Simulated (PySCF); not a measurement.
Gas-phase reaction: 3 H3SiCCH + 5 SiH4 = 4 Si2H6 + 2 C3H4 (propyne)

Energies from PySCF, thermal terms from the rigid-rotor harmonic-oscillator model, ideal gas at 1 bar. † marks an energy on the PBE0/def2-TZVP geometry and frequencies; other levels use their own. MP2 freezes the core. 6-31G* has spherical d functions here. All species are closed-shell singlets. B3LYP is the form with VWN-RPA correlation. MP2 isn't extrapolated to the basis-set limit.

B3LYP/6-31G* gives ΔH°(298 K) = -218 kJ.

**Question.** What do M06-2X/def2-TZVP†, HF/def2-TZVP†, MP2/def2-TZVPP† give?

**Answer.** M06-2X/def2-TZVP†: -196 kJ; HF/def2-TZVP†: -113 kJ; MP2/def2-TZVPP†: -161 kJ. For scale, ΔH°(298 K) is -218 kJ at this level, -190 kJ at ωB97M-V/def2-TZVP†, and runs from -345 to -113 kJ over the 19 levels computed († marks an energy on the PBE0/def2-TZVP geometry).
